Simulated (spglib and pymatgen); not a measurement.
Nd$_{2}$Si$_{2}$PbSe$_{8}$: one structure

Data:

```
CELL_PARAMETERS angstrom
      8.16745    -4.73131     0.00000
      8.16745     4.73131     0.00000
     -5.23503     0.00000     9.38757
ATOMIC_POSITIONS crystal
  Nd 0.43690 0.24970 0.74860
  Nd 0.24970 0.43690 0.24860
  Nd 0.06170 0.94150 0.75290
  Nd 0.94150 0.06170 0.25290
  Si 0.84460 0.33420 0.02140
  Si 0.33420 0.84460 0.52140
  Si 0.16410 0.65570 0.97780
  Si 0.65570 0.16410 0.47780
  Pb 0.75020 0.57180 0.74990
  Pb 0.57180 0.75020 0.24990
  Se 0.60320 0.53720 0.92710
  Se 0.53720 0.60320 0.42710
  Se 0.78360 0.09740 0.94310
  Se 0.09740 0.78360 0.44310
  Se 0.06650 0.27510 0.94600
  Se 0.27510 0.06650 0.44600
  Se 0.39550 0.42930 0.04910
  Se 0.42930 0.39550 0.54910
  Se 0.21730 0.89690 0.06420
  Se 0.89690 0.21730 0.56420
  Se 0.95540 0.71360 0.07020
  Se 0.71360 0.95540 0.57020
  Se 0.93410 0.40770 0.26650
  Se 0.40770 0.93410 0.76650
  Se 0.09390 0.58250 0.73310
  Se 0.58250 0.09390 0.23310
```

### Question
Determine the space group and list the independent atoms.

### Answer
Monoclinic, point group m, Pearson symbol mS52; the primitive cell holds 26 atoms. Sites, in one of the equivalent choices of origin:

Space group Cc (No. 9); a = 16.3349 Å, b = 9.4626 Å, c = 10.7486 Å, α = 90.00°, β = 119.15°, γ = 90.00°

```json
[
 {"atom": "Nd", "site": "4a", "symmetry": "1", "x": "0.1567", "y": "0.4064", "z": "0.2514"},
 {"atom": "Nd", "site": "4a", "symmetry": "1", "x": "0.4984", "y": "0.4399", "z": "0.2471"},
 {"atom": "Si", "site": "4a", "symmetry": "1", "x": "0.4106", "y": "0.2552", "z": "0.4786"},
 {"atom": "Si", "site": "4a", "symmetry": "1", "x": "0.0901", "y": "0.7458", "z": "0.0222"},
 {"atom": "Pb", "site": "4a", "symmetry": "1", "x": "0.3390", "y": "0.0892", "z": "0.7501"},
 {"atom": "Se", "site": "4a", "symmetry": "1", "x": "0.4298", "y": "0.0330", "z": "0.5729"},
 {"atom": "Se", "site": "4a", "symmetry": "1", "x": "0.0595", "y": "0.1569", "z": "0.0569"},
 {"atom": "Se", "site": "4a", "symmetry": "1", "x": "0.3292", "y": "0.6043", "z": "0.0540"},
 {"atom": "Se", "site": "4a", "symmetry": "1", "x": "0.0876", "y": "0.4831", "z": "0.4509"},
 {"atom": "Se", "site": "4a", "symmetry": "1", "x": "0.4429", "y": "0.6602", "z": "0.4358"},
 {"atom": "Se", "site": "4a", "symmetry": "1", "x": "0.1655", "y": "0.1209", "z": "0.4298"},
 {"atom": "Se", "site": "4a", "symmetry": "1", "x": "0.3291", "y": "0.2632", "z": "0.2335"},
 {"atom": "Se", "site": "4a", "symmetry": "1", "x": "0.1618", "y": "0.7443", "z": "0.2669"}
]
```

The structure is the DFT-relaxed one (GGA, GGA+U or r2SCAN) of Materials Project entry mp-1220616. (spglib and pymatgen; tolerance 0.01 Å.)
